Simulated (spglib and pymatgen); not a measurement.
# VAg(SO$_{4}$)$_{2}$: a form to analyse

```
VAg(SO4)2
1.0
    4.10342    -2.62513     0.00000
    4.10342     2.62513     0.00000
   -0.18922     0.00000     7.43544
V Ag S O
1 1 2 8
Cartesian
  0.00000   0.00000   0.00000
 -0.09461   0.00000   3.71772
  2.93255   0.00000   1.59959
  5.08507   0.00000   5.83586
  2.32620   0.00000   2.91648
  5.69143   0.00000   4.51896
  3.82706   1.21748   1.45593
  4.19056  -1.21748   5.97951
  4.19056   1.21748   5.97951
  3.82706  -1.21748   1.45593
  1.97706   0.00000   0.46657
  6.04057   0.00000   6.96887
```

Give the reciprocal lattice vectors (with 2π) and the volume of the Brillouin zone.

rows in 1/Å:
```
 0.7656  -1.1967   0.0195
 0.7656   1.1967   0.0195
 0.0000   0.0000   0.8450
```

Zone volume 1.548 Å⁻³.

Reduce the Γ-centred 8×8×5 Monkhorst–Pack mesh by symmetry and time reversal: how many points are left?

93 of 320.

The structure is the DFT-relaxed one (GGA, GGA+U or r2SCAN) of Materials Project entry mp-1207873. Analysis: spglib and pymatgen, 0.01 Å.
